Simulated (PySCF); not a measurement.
Gas-phase reaction: 2 TaCl₃NH + 4 HCl ⇌ 2 TaCl₅ + 3 H₂ + N₂

Computed with PySCF and rigid-rotor harmonic-oscillator thermochemistry at 1 bar. † marks an energy on the PBE0/def2-TZVP geometry and frequencies. MP2 freezes the core. All species are closed-shell singlets. B3LYP is the form with VWN-RPA correlation. Ta: scalar-relativistic def2 core potential, no spin-orbit coupling. TaCl₃NH: computed as isolated molecules; such fragments, hydroxides, amides, oligomers or adducts are transient or little studied in the gas. MP2 isn't extrapolated to the basis-set limit.

B3LYP/def2-TZVP† gives ΔH°(298 K) = -161 kJ.

**Question.** What do MP2/def2-TZVPP†, ωB97M-V/def2-TZVP†, BLYP/def2-TZVP† give?

**Answer.** MP2/def2-TZVPP†: -147 kJ; ωB97M-V/def2-TZVP†: -185 kJ; BLYP/def2-TZVP†: -179 kJ. For scale, ΔH°(298 K) is -161 kJ at this level, -185 kJ at ωB97M-V/def2-TZVP†, and runs from -263 to -139 kJ over the 17 levels computed.
